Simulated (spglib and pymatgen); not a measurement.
**Cu3AsS4 structure problem**

```
Cu3AsS4
1.0
    5.25921     0.00000     0.00000
    0.00000     5.25921     0.00000
    0.00000     0.00000     5.25921
Cu As S
3 1 4
Direct
  0.00000   0.50000   0.50000
  0.50000   0.00000   0.50000
  0.50000   0.50000   0.00000
  0.00000   0.00000   0.00000
  0.25268   0.74732   0.74732
  0.74732   0.74732   0.25268
  0.74732   0.25268   0.74732
  0.25268   0.25268   0.25268
```

Problem. Give the reciprocal lattice vectors (with 2π) and the volume of the Brillouin zone.

Solution. rows in 1/Å:
```
1.1947  0.0000  0.0000
0.0000  1.1947  0.0000
0.0000  0.0000  1.1947
```

Zone volume 1.705 Å⁻³.

Problem. Reduce the Γ-centred 6×6×6 Monkhorst–Pack mesh by symmetry and time reversal: how many points are left?

Solution. 20 of 216.

Problem. Which high-symmetry points and path would a band plot use?

Solution. Several could match; the one computed here: the path of Hinuma et al. (seekpath, lattice type cP2): Γ–X, X–M, M–Γ, Γ–R, R–X, R–M.

```csv
point,k1,k2,k3
Γ,0.0000,0.0000,0.0000
X,0.0000,0.5000,0.0000
M,0.5000,0.5000,0.0000
R,0.5000,0.5000,0.5000
```

Structure: Materials Project mp-20545, relaxed with DFT. By spglib and pymatgen, symprec 0.01 Å.
